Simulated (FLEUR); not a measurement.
# 1 ML Fe on Rh(111), hcp site, 2 substrate layers: which magnetic order is lowest

A self-consistent run ends on one state, which hangs on the start. Several orders of 1 ML Fe on Rh(111), hcp site, 2 substrate layers are started in FLEUR and their energies compared.

Method: LDA (VWN); all-electron FLAPW film, Dirac cores, scalar-relativistic bands, in FLEUR MaX-R8.1.

Report form: the programs' logs are mostly left out.

## 1. The structure

The cell holds 3 atoms: 2 Rh and 1 Fe. Its edges and angles: a = 2.684 Å, b = 2.684 Å, c = 18.282 Å, α = 90.0°, β = 90.0°, γ = 120.0°. Pseudomorphic film on a typed substrate lattice, hard-sphere layer spacings, unrelaxed. Vacuum lies along c.

As a file:

```xyz
3
Lattice="2.6840 0.0000 0.0000 -1.3420 2.3244 0.0000 0.0000 0.0000 18.2817" Properties=species:S:1:pos:R:3
Rh    0.0000    0.0000    7.0000
Rh    1.3420    0.7748    9.1914
Fe    0.0000    0.0000   11.2817
```

## 2. Order 1, typed as ferro +

The parallel start comes first: it shows whether parallel moments hold.

inpgen writes inp.xml from crystal.txt; cutoffs, mixing, functional, smearing and local orbitals are then set in the file. The k list default-1 (kpts.xml, not shown) is a Γ-centred 12×12×1 mesh; where the ranks do not divide the number of points, some are split in two of half the weight.

The input, inp.xml:

```
<?xml version="1.0" encoding="UTF-8" standalone="no"?>
<fleurInput fleurInputVersion="0.39">
   <comment>
      FeRh2
   </comment>
   <calculationSetup>
      <cutoffs Kmax="3.6" Gmax="10.8" GmaxXC="10.8" numbands="0"/>
      <scfLoop itmax="120" minDistance="0.00002" maxIterBroyd="15" imix="Anderson" alpha="0.03" precondParam="0.0" spinf="2.0" sdNocoIR="T"/>
      <coreElectrons ctail="T" frcor="F" kcrel="0" coretail_lmax="0"/>
      <xcFunctional name="vwn" relativisticCorrections="F"/>
      <magnetism jspins="2"/>
      <soc l_soc="F" theta="0.0" phi="0.0" spav="F"/>
      <expertModes spex="0" secvar="F"/>
      <geometryOptimization l_f="F" forcealpha="1.0" forcemix="BFGS" epsdisp="0.00001" epsforce="0.00001"/>
      <ldaU l_linMix="F" mixParam="0.05" spinf="1.0"/>
   </calculationSetup>
   <cell>
      <bzIntegration valenceElectrons="46.0" mode="hist" fermiSmearingEnergy="0.00293995">
         <kPointListSelection listName="default-1"/>
         <xi:include xmlns:xi="http://www.w3.org/2001/XInclude" href="kpts.xml"> </xi:include>
      </bzIntegration>
      <xi:include xmlns:xi="http://www.w3.org/2001/XInclude" href="sym.xml"> </xi:include>
      <filmLattice scale="1.0" dVac="13.57" dTilda="16.07">
         <bravaisMatrixFilm>
            <row-1>    5.0719589167179366     0.0000004402494952</row-1>
            <row-2>   -2.5359798396301110     4.3924450487048086</row-2>
         </bravaisMatrixFilm>
         <vacuumEnergyParameters vacuum="1" spinUp="-.25" spinDown="-.25"/>
         <vacuumEnergyParameters vacuum="2" spinUp="-.25" spinDown="-.25"/>
      </filmLattice>
   </cell>
   <atomSpecies>
      <species name="Rhodium (Rh)" element="Rh" atomicNumber="45">
         <mtSphere radius="2.34" gridPoints="773" logIncrement="0.016"/>
         <atomicCutoffs lmax="8" lnonsphr="6"/>
         <electronConfig flipSpins="F">
            <coreConfig>(1s1/2) (2s1/2) (2p1/2) (2p3/2) (3s1/2) (3p1/2) (3p3/2) (4s1/2) (3d3/2) (3d5/2)</coreConfig>
            <valenceConfig>(4p1/2) (4p3/2) (5s1/2) (4d3/2) (4d5/2)</valenceConfig>
            <stateOccupation state="(5s1/2)" spinUp="0.500000" spinDown="0.500000"/>
            <stateOccupation state="(4d3/2)" spinUp="1.600000" spinDown="1.600000"/>
            <stateOccupation state="(4d5/2)" spinUp="2.400000" spinDown="2.400000"/>
         </electronConfig>
         <energyParameters s="5" p="5" d="4" f="4"/>
         <lo type="SCLO" l="1" n="4" eDeriv="0"/>
      </species>
      <species name="Iron (Fe) 2.800" element="Fe" atomicNumber="26">
         <mtSphere radius="2.34" gridPoints="773" logIncrement="0.016"/>
         <atomicCutoffs lmax="8" lnonsphr="6"/>
         <electronConfig flipSpins="F">
            <coreConfig>(1s1/2) (2s1/2) (2p1/2) (2p3/2)</coreConfig>
            <valenceConfig>(3s1/2) (3p1/2) (3p3/2) (4s1/2) (3d3/2) (3d5/2)</valenceConfig>
            <stateOccupation state="(3d3/2)" spinUp="1.4" spinDown="1.0"/>
            <stateOccupation state="(3d5/2)" spinUp="3.0" spinDown="0.6"/>
         </electronConfig>
         <energyParameters s="4" p="4" d="3" f="4"/>
         <lo type="SCLO" l="0" n="3" eDeriv="0"/>
         <lo type="SCLO" l="1" n="3" eDeriv="0"/>
      </species>
   </atomSpecies>
   <atomGroups>
      <atomGroup species="Rhodium (Rh)">
         <filmPos label="                   1">.0000000000 .0000000000 -4.0456015763</filmPos>
         <force calculate="T" relaxXYZ="TTT"/>
      </atomGroup>
      <atomGroup species="Rhodium (Rh)">
         <filmPos label="                   2">-1.000/3.000 1.000/3.000 .0956271416</filmPos>
         <force calculate="T" relaxXYZ="TTT"/>
      </atomGroup>
      <atomGroup species="Iron (Fe) 2.800">
         <filmPos label="                   3">.0000000000 .0000000000 4.0456015763</filmPos>
         <force calculate="T" relaxXYZ="TTT"/>
      </atomGroup>
   </atomGroups>
   <output dos="F" band="F" slice="F">
      <bandDOS minEnergy="-.5*Htr" maxEnergy="0.5*Htr" sigma="0.015" storeEVData="T"/>
      <plotting iplot="0" polar="F">
         <plot TwoD="T" vec1="  1.0  0.0  0.0" vec2="  0.0  1.0  0.0" vec3="  0.0  0.0  1.0" zero="  0.0  0.0 -0.5" file="plot"/>
      </plotting>
      <moessbauerParams electricFieldGradient="F" isomerShift="F" coreHyperfine="F" valenceHyperfine="F"/>
   </output>
</fleurInput>
```

The input, crystal.txt:

```
FeRh2
&input film=T cartesian=F /
2.68396507340  0.00000023297  0.00000000000
-1.34198273846  2.32438181995  0.00000000000
0.00000000000  0.00000000000  1.00000000000
1.8897261246
1.0 1.0 1.0

3
45 0.00000000000  0.00000000000  -4.04560157627
45 0.66666666667  0.33333333333  0.09562714160
26 0.00000000000  0.00000000000  4.04560157627 : 2.800

&kpt div1=12 div2=12 div3=1 gamma=T /
```

Run with:

```sh
$ OMP_NUM_THREADS=1 inpgen -f crystal.txt > inpgen.log  # inp.xml is then edited as shown
$ OMP_NUM_THREADS=1 mpirun -n 4 fleur_MPI > fleur.log
```

The job ended after 84 s (4 MPI ranks of Intel Xeon Platinum 8375C at 2.90GHz (Ice Lake), shared host; peak memory 0.32 GiB; 5.5 min of CPU time).

Spin moment in the muffin-tin sphere by atom:

| atom | spin moment in the muffin-tin sphere (μB) |
| --- | --- |
| Rh1 | -0.20 |
| Rh2 | 0.11 |
| Fe3 | 2.77 |

This step gave:

```
free energy                                                       : -294752.3207 eV
program's band gap on this mesh (in a metal only a level spacing) : 0.01656 eV
magnetization                                                     : 2.716 μB
final state                                                       : ferromagnetic, with opposed induced moments
```

After 53 cycles the largest moment stands at 2.77 μB.

## 3. Order 2, typed as antiferro q=(0,1/2,0) +-

Reversing part of the moments tests the sign of the couplings between them.

The cell is doubled to 6 atoms to hold this order. The mesh is halved along the doubled vector, so that both cells sample the same points. The k list default-1 (kpts.xml, not shown) is a Γ-centred 12×6×1 mesh.

inp.xml, as its differences from that of step 2:

```diff
@@ -17,3 +17,3 @@
    <cell>
-      <bzIntegration valenceElectrons="46.0" mode="hist" fermiSmearingEnergy="0.00293995">
+      <bzIntegration valenceElectrons="92.0" mode="hist" fermiSmearingEnergy="0.00293995">
          <kPointListSelection listName="default-1"/>
@@ -24,4 +24,4 @@
          <bravaisMatrixFilm>
-            <row-1>    5.0719589167179366     0.0000004402494952</row-1>
-            <row-2>   -2.5359798396301110     4.3924450487048086</row-2>
+            <row-1>    5.0719587780120392     0.0000006099657985</row-1>
+            <row-2>   -5.0719598345012225     8.7848901679341953</row-2>
          </bravaisMatrixFilm>
@@ -58,2 +58,15 @@
       </species>
+      <species name="Iron (Fe) -2.800" element="Fe" atomicNumber="26">
+         <mtSphere radius="2.34" gridPoints="773" logIncrement="0.016"/>
+         <atomicCutoffs lmax="8" lnonsphr="6"/>
+         <electronConfig flipSpins="F">
+            <coreConfig>(1s1/2) (2s1/2) (2p1/2) (2p3/2)</coreConfig>
+            <valenceConfig>(3s1/2) (3p1/2) (3p3/2) (4s1/2) (3d3/2) (3d5/2)</valenceConfig>
+            <stateOccupation state="(3d3/2)" spinUp="1.0" spinDown="1.4"/>
+            <stateOccupation state="(3d5/2)" spinUp="0.6" spinDown="3.0"/>
+         </electronConfig>
+         <energyParameters s="4" p="4" d="3" f="4"/>
+         <lo type="SCLO" l="0" n="3" eDeriv="0"/>
+         <lo type="SCLO" l="1" n="3" eDeriv="0"/>
+      </species>
    </atomSpecies>
@@ -65,3 +78,11 @@
       <atomGroup species="Rhodium (Rh)">
-         <filmPos label="                   2">-1.000/3.000 1.000/3.000 .0956271416</filmPos>
+         <filmPos label="                   2">.0000000000 1.000/2.000 -4.0456015763</filmPos>
+         <force calculate="T" relaxXYZ="TTT"/>
+      </atomGroup>
+      <atomGroup species="Rhodium (Rh)">
+         <filmPos label="                   3">-1.000/3.000 1.000/6.000 .0956271416</filmPos>
+         <force calculate="T" relaxXYZ="TTT"/>
+      </atomGroup>
+      <atomGroup species="Rhodium (Rh)">
+         <filmPos label="                   4">-1.000/3.000 -1.000/3.000 .0956271416</filmPos>
          <force calculate="T" relaxXYZ="TTT"/>
@@ -69,3 +90,7 @@
       <atomGroup species="Iron (Fe) 2.800">
-         <filmPos label="                   3">.0000000000 .0000000000 4.0456015763</filmPos>
+         <filmPos label="                   5">.0000000000 .0000000000 4.0456015763</filmPos>
+         <force calculate="T" relaxXYZ="TTT"/>
+      </atomGroup>
+      <atomGroup species="Iron (Fe) -2.800">
+         <filmPos label="                   6">.0000000000 1.000/2.000 4.0456015763</filmPos>
          <force calculate="T" relaxXYZ="TTT"/>
```

The input, crystal.txt:

```
FeRh2
&input film=T cartesian=F /
2.68396500000  0.00000032278  0.00000000000
-2.68396555907  4.64876367722  0.00000000000
0.00000000000  0.00000000000  1.00000000000
1.8897261246
1.0 1.0 1.0

6
45 0.00000000000  0.00000000000  -4.04560157627
45 0.00000000000  0.50000000000  -4.04560157627
45 0.66666650000  0.16666650000  0.09562714160
45 0.66666650000  0.66666650000  0.09562714160
26 0.00000000000  0.00000000000  4.04560157627 : 2.800
26 0.00000000000  0.50000000000  4.04560157627 : -2.800

&kpt div1=12 div2=6 div3=1 gamma=T /
```

The job ended after 8.5 min (4 MPI ranks; peak memory 1.5 GiB).

Spin moment in the muffin-tin sphere by atom:

| atom | spin moment in the muffin-tin sphere (μB) |
| --- | --- |
| Rh1 | 0.00 |
| Rh2 | 0.00 |
| Rh3 | 0.02 |
| Rh4 | -0.02 |
| Fe5 | 2.67 |
| Fe6 | -2.67 |

This step gave:

```
free energy                                                       : -589504.5638 eV
program's band gap on this mesh (in a metal only a level spacing) : 8.82e-4 eV
magnetization                                                     : 0 μB
final state                                                       : antiferromagnetic
```

It lies 38.8 meV a seeded atom over the first start, and its largest moment is 2.67 μB against 2.77 μB.

## 4. Run 3 (no spin polarisation)

Without spin polarisation no moment can form, so the difference from the other runs is what forming moments gains.

The k list default-1 (kpts.xml, not shown) is a Γ-centred 12×12×1 mesh.

The input, inp.xml:

```
<?xml version="1.0" encoding="UTF-8" standalone="no"?>
<fleurInput fleurInputVersion="0.39">
   <comment>
      FeRh2
   </comment>
   <calculationSetup>
      <cutoffs Kmax="3.6" Gmax="10.8" GmaxXC="10.8" numbands="0"/>
      <scfLoop itmax="120" minDistance="0.00002" maxIterBroyd="15" imix="Anderson" alpha="0.03" precondParam="0.0" spinf="2.0" sdNocoIR="T"/>
      <coreElectrons ctail="T" frcor="F" kcrel="0" coretail_lmax="0"/>
      <xcFunctional name="vwn" relativisticCorrections="F"/>
      <magnetism jspins="1"/>
      <soc l_soc="F" theta="0.0" phi="0.0" spav="F"/>
      <expertModes spex="0" secvar="F"/>
      <geometryOptimization l_f="F" forcealpha="1.0" forcemix="BFGS" epsdisp="0.00001" epsforce="0.00001"/>
      <ldaU l_linMix="F" mixParam="0.05" spinf="1.0"/>
   </calculationSetup>
   <cell>
      <bzIntegration valenceElectrons="46.0" mode="hist" fermiSmearingEnergy="0.00293995">
         <kPointListSelection listName="default-1"/>
         <xi:include xmlns:xi="http://www.w3.org/2001/XInclude" href="kpts.xml"> </xi:include>
      </bzIntegration>
      <xi:include xmlns:xi="http://www.w3.org/2001/XInclude" href="sym.xml"> </xi:include>
      <filmLattice scale="1.0" dVac="13.57" dTilda="16.07">
         <bravaisMatrixFilm>
            <row-1>    5.0719589167179366     0.0000004402494952</row-1>
            <row-2>   -2.5359798396301110     4.3924450487048086</row-2>
         </bravaisMatrixFilm>
         <vacuumEnergyParameters vacuum="1" spinUp="-.25" spinDown="-.25"/>
         <vacuumEnergyParameters vacuum="2" spinUp="-.25" spinDown="-.25"/>
      </filmLattice>
   </cell>
   <atomSpecies>
      <species name="Rhodium (Rh)" element="Rh" atomicNumber="45">
         <mtSphere radius="2.34" gridPoints="773" logIncrement="0.016"/>
         <atomicCutoffs lmax="8" lnonsphr="6"/>
         <electronConfig flipSpins="F">
            <coreConfig>(1s1/2) (2s1/2) (2p1/2) (2p3/2) (3s1/2) (3p1/2) (3p3/2) (4s1/2) (3d3/2) (3d5/2)</coreConfig>
            <valenceConfig>(4p1/2) (4p3/2) (5s1/2) (4d3/2) (4d5/2)</valenceConfig>
            <stateOccupation state="(5s1/2)" spinUp="0.500000" spinDown="0.500000"/>
            <stateOccupation state="(4d3/2)" spinUp="1.600000" spinDown="1.600000"/>
            <stateOccupation state="(4d5/2)" spinUp="2.400000" spinDown="2.400000"/>
         </electronConfig>
         <energyParameters s="5" p="5" d="4" f="4"/>
         <lo type="SCLO" l="1" n="4" eDeriv="0"/>
      </species>
      <species name="Iron (Fe)" element="Fe" atomicNumber="26">
         <mtSphere radius="2.34" gridPoints="773" logIncrement="0.016"/>
         <atomicCutoffs lmax="8" lnonsphr="6"/>
         <electronConfig flipSpins="F">
            <coreConfig>(1s1/2) (2s1/2) (2p1/2) (2p3/2)</coreConfig>
            <valenceConfig>(3s1/2) (3p1/2) (3p3/2) (4s1/2) (3d3/2) (3d5/2)</valenceConfig>
            <stateOccupation state="(3d3/2)" spinUp="1.200000" spinDown="1.200000"/>
            <stateOccupation state="(3d5/2)" spinUp="1.800000" spinDown="1.800000"/>
         </electronConfig>
         <energyParameters s="4" p="4" d="3" f="4"/>
         <lo type="SCLO" l="0" n="3" eDeriv="0"/>
         <lo type="SCLO" l="1" n="3" eDeriv="0"/>
      </species>
   </atomSpecies>
   <atomGroups>
      <atomGroup species="Rhodium (Rh)">
         <filmPos label="                   1">.0000000000 .0000000000 -4.0456015763</filmPos>
         <force calculate="T" relaxXYZ="TTT"/>
      </atomGroup>
      <atomGroup species="Rhodium (Rh)">
         <filmPos label="                   2">-1.000/3.000 1.000/3.000 .0956271416</filmPos>
         <force calculate="T" relaxXYZ="TTT"/>
      </atomGroup>
      <atomGroup species="Iron (Fe)">
         <filmPos label="                   3">.0000000000 .0000000000 4.0456015763</filmPos>
         <force calculate="T" relaxXYZ="TTT"/>
      </atomGroup>
   </atomGroups>
   <output dos="F" band="F" slice="F">
      <bandDOS minEnergy="-.5*Htr" maxEnergy="0.5*Htr" sigma="0.015" storeEVData="T"/>
      <plotting iplot="0" polar="F">
         <plot TwoD="T" vec1="  1.0  0.0  0.0" vec2="  0.0  1.0  0.0" vec3="  0.0  0.0  1.0" zero="  0.0  0.0 -0.5" file="plot"/>
      </plotting>
      <moessbauerParams electricFieldGradient="F" isomerShift="F" coreHyperfine="F" valenceHyperfine="F"/>
   </output>
</fleurInput>
```

The input, crystal.txt:

```
FeRh2
&input film=T cartesian=F /
2.68396507340  0.00000023297  0.00000000000
-1.34198273846  2.32438181995  0.00000000000
0.00000000000  0.00000000000  1.00000000000
1.8897261246
1.0 1.0 1.0

3
45 0.00000000000  0.00000000000  -4.04560157627
45 0.66666666667  0.33333333333  0.09562714160
26 0.00000000000  0.00000000000  4.04560157627

&kpt div1=12 div2=12 div3=1 gamma=T /
```

Elapsed: 32 s, on 4 MPI ranks; peak memory 0.25 GiB; 2.1 min of CPU time.

This step gave:

| Property | Result |
| --- | --- |
| free energy | -294751.8419 eV |
| program's band gap on this mesh (in a metal only a level spacing) | 0.002260 eV |
| final state | non-magnetic (no spin polarisation) |

It lies 479 meV a seeded atom over the first start.

## 5. Ranking

Free energies are divided by the number of seeded atoms, so that cells of unlike size compare. Wavevectors q in the names are fractions of the primitive cell's reciprocal vectors.

Orders:

| start | final state | typed order kept | energy over the lowest (meV a seeded atom) | largest sphere moment (μB) | net moment (μB a primitive cell) | mesh matched | CPU time (s) |
| --- | --- | --- | --- | --- | --- | --- | --- |
| ferro + | ferromagnetic, with opposed induced moments | yes | 0 | 2.775 | 2.716 | yes | 331.8 |
| antiferro q=(0,1/2,0) +- | antiferromagnetic | yes | 38.76 | 2.671 | 0 | yes | 2047 |
| no spin polarisation | non-magnetic | - | 478.8 | 0 | 0 | yes | 127.7 |

## 6. Spin–orbit coupling, moments along z

Spin–orbit coupling ties the spins to the lattice and lets orbital moments form.

A new self-consistent run of the start ferro +, with the moments along z.

inp.xml, as its differences from that of step 2:

```diff
@@ -6,3 +6,3 @@
    <calculationSetup>
-      <cutoffs Kmax="3.6" Gmax="10.8" GmaxXC="10.8" numbands="0"/>
+      <cutoffs Kmax="3.6" Gmax="10.8" GmaxXC="10.8" numbands="106"/>
       <scfLoop itmax="120" minDistance="0.00002" maxIterBroyd="15" imix="Anderson" alpha="0.03" precondParam="0.0" spinf="2.0" sdNocoIR="T"/>
@@ -11,3 +11,3 @@
       <magnetism jspins="2"/>
-      <soc l_soc="F" theta="0.0" phi="0.0" spav="F"/>
+      <soc l_soc="T" theta="0.0" phi="0.0" spav="F"/>
       <expertModes spex="0" secvar="F"/>
```

crystal.txt, as its differences from that of step 2:

```diff
@@ -13,2 +13,3 @@
 
+&soc 0.0000000 0.0000000 /
 &kpt div1=12 div2=12 div3=1 gamma=T /
```

Elapsed: 6.2 min, on 4 MPI ranks; peak memory 0.5 GiB.

Spin moment in the muffin-tin sphere by atom:

| atom | spin moment in the muffin-tin sphere (μB) |
| --- | --- |
| Rh1 | -0.18 |
| Rh2 | 0.11 |
| Fe3 | 2.77 |

Read from the output:

- free energy: -294752.5968 eV
- program's band gap on this mesh (in a metal only a level spacing): 0 eV
- magnetization: 2.735 μB
- final state: ferromagnetic, with opposed induced moments
- orbital moment along the spin: 0.08808 μB

Orbital moment in the sphere, along the spin axis by atom:

| atom | orbital moment in the sphere, along the spin axis (μB) |
| --- | --- |
| Rh1 | -0.0105 |
| Rh2 | 0.0030 |
| Fe3 | 0.0881 |

## 7. Results

```yaml
lowest_state_found: ferromagnetic (typed ferro +)
largest_site_spin_moment: 2.77 μB
next_finished_state: antiferromagnetic, 38.8 meV a seeded atom higher
energy_gained_by_spin_polarisation: 479 meV a seeded atom
orbital_moment_on_the_atom_of_largest_spin_along_its_spin_spin_orbit_run: 0.0881 μB
```

In words: The lowest state found is ferromagnetic, reached from the start ferro +, with moments up to 2.77 μB. The next finished state costs 39 meV a seeded atom. Forming the largest moments gains far more than ordering them, so they should outlast the ordering temperature. The orbital moment is parallel to the spin. This is the lowest of 3 finished starts, no proof of the ground state. A substrate of 2 unrelaxed layers is a model; thickness and relaxation can move these numbers.

[Logs and program files are shortened in this print: banners, set-up blocks, solver, clock and traceback lines can be left out without a mark of their own.]

[Logs are printed without paths, hosts, clocks, repeated set-up lines and the standing remarks that a program may print on its own settings, such as how far it seeks lower states.]

[Hosts, paths, dates, database ids (printed as entryN), source tags and the programs' standing remarks are cut or masked in the printed files.]

[Where a cell is said to come from a database of computed structures, the database is the Materials Project.]
